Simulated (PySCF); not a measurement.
Gas-phase reaction: 4 vinylsilane + C₄H₈ (cis-2-butene) ⇌ 4 CH₃SiH₂ + 2 C₄H₆ (butadiene)

Energies from PySCF, thermal terms from the rigid-rotor harmonic-oscillator model, ideal gas at 1 bar. S°(298 K) at PBE0/def2-TZVP differs from the NASA 1993 table for C₄H₈ (cis-2-butene) (-6 J/mol/K); whether the harmonic model or the table's entry is off was not settled. † marks an energy on the PBE0/def2-TZVP geometry and frequencies; other levels use their own. CCSD(T) freezes the core. 6-31G* has spherical d functions here. Open shells (unrestricted): CH₃SiH₂ (multiplicity 2); the rest are closed-shell singlets. B3LYP is the form with VWN-RPA correlation. CH₃SiH₂: computed as isolated molecules; such fragments, hydroxides, amides, oligomers or adducts are transient or little studied in the gas. CCSD(T) isn't extrapolated to the basis-set limit. The harmonic model lacks anharmonicity and excited electronic states, which grow with temperature; levels with a mode under 35 cm⁻¹ are left out. Internal rotation in vinylsilane, C₄H₈ (cis-2-butene), CH₃SiH₂, C₄H₆ (butadiene) is treated as a harmonic vibration of one conformer, which makes the entropy rough.

ΔH° and ΔS° at 298 K: B3LYP/def2-TZVP† 386 kJ, 184 J/K; BLYP/def2-TZVP† 374 kJ, 184 J/K; CCSD(T)/def2-SVP† 404 kJ, 184 J/K; HF/6-31G* 296 kJ, 189 J/K.

Task: With the heat capacities included, give log10 K (1 bar) at 500, 600, 800, 1000, 1600 K from B3LYP/def2-TZVP†, BLYP/def2-TZVP†, CCSD(T)/def2-SVP†, HF/6-31G*.

Result: 
```
T (K)  B3LYP/def2-TZVP†  BLYP/def2-TZVP†  CCSD(T)/def2-SVP†  HF/6-31G*
-----  ----------------  ---------------  -----------------  ---------
500               -30.7            -29.5              -32.6      -21.0
600               -24.0            -23.0              -25.6      -15.8
800               -15.6            -14.9              -16.8       -9.4
1000              -10.6            -10.0              -11.6       -5.6
1600               -3.3             -2.9               -3.9        0.0
```
